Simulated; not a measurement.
Reaction: CH3F3Si (SMILES FC(F)[SiH2]F) → CH3F3Si (SMILES C[Si](F)(F)F)
Each species at its own B3LYP-D3(BJ)/def2-TZVP minimum, one conformer.

Total energies in hartree. UHF or UKS for unpaired electrons; spin-orbit terms are left out. Cores are frozen in correlated methods. No relativity.

| species | HF/cc-pV(T+d)Z | CCSD(T)/cc-pV(T+d)Z | HF/cc-pV(Q+d)Z | CCSD(T)/cc-pV(Q+d)Z | CCSD(T)/cc-pV(D+d)Z | CCSDT(Q)/cc-pV(D+d)Z |
|---|---|---|---|---|---|---|
| 1: CH3F3Si (SMILES F[SiH2]C(F)F) | -627.05966 | -628.15086 | -627.09262 | -628.27348 | -627.75763 | -627.76031 |
| 2: CH3F3Si (SMILES C[Si](F)(F)F) | -627.25348 | -628.34488 | -627.28957 | -628.47132 | -627.93048 | -627.93296 |

### Question
Work out the isomerisation energy (electronic) in kJ/mol: take Hartree-Fock from cc-pV(Q+d)Z, extrapolate the CCSD(T) correlation energy as X^-3 (X = 3, 4), and add CCSDT(Q) - CCSD(T) in cc-pV(D+d)Z. 1 hartree = 2625.5 kJ/mol.

### Answer

Species 1: correlation (64·(-1.18086) - 27·(-1.09120))/37 = -1.24629; step -0.00268; E1 = -627.09262 + (-1.24629) + (-0.00268) = -628.34159
Species 2: correlation (64·(-1.18175) - 27·(-1.09140))/37 = -1.24768; step -0.00248; E2 = -627.28957 + (-1.24768) + (-0.00248) = -628.53973
-1·E1 +1·E2 = -0.19814 hartree = -520.2 kJ/mol.
